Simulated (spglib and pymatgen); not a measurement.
Simulated powder pattern, Cu Kα1, λ = 1.54056 Å (kinematic, ideal powder, no thermal factors, no anomalous dispersion; the 14 strongest lines at most, above 1 %, up to 2θ = 90°):

| 2θ (°) | I/Imax (%) |
|---|---|
| 22.89 | 18 |
| 23.17 | 12 |
| 25.70 | 19 |
| 31.75 | 20 |
| 32.80 | 100 |
| 33.42 | 25 |
| 33.88 | 13 |
| 41.06 | 12 |
| 46.76 | 20 |
| 47.37 | 15 |
| 48.32 | 12 |
| 52.99 | 17 |
| 59.21 | 11 |
| 59.34 | 21 |

Q: Pick the candidate that matches the pattern.
A. Sm3FeO6, Cmc2₁ (No. 36), a = 9.0676 Å, b = 11.3705 Å, c = 5.5505 Å, α = β = γ = 90.00°
B. Sm(BO2)3, C2/c (No. 15), a = 9.7113 Å, b = 8.0554 Å, c = 6.2715 Å, α = γ = 90.00°, β = 126.23°
C. SmMnO3, Pnma (No. 62), a = 5.6327 Å, b = 7.6700 Å, c = 5.3586 Å, α = β = γ = 90.00°
D. SmCrO3, Pnma (No. 62), a = 5.5472 Å, b = 7.6544 Å, c = 5.3521 Å, α = β = γ = 90.00°

A: C, SmMnO3, Pnma (No. 62), a = 5.6327 Å, b = 7.6700 Å, c = 5.3586 Å, α = β = γ = 90.00°

Other candidates: SmCrO3, DFT-relaxed, Materials Project mp-1105788; Sm(BO2)3, DFT-relaxed, Materials Project mp-11709; Sm3FeO6, DFT-relaxed, Materials Project mp-1105484.

Coordinates from mp-22203 of the Materials Project (computed, not measured). (spglib and pymatgen; tolerance 0.01 Å.)
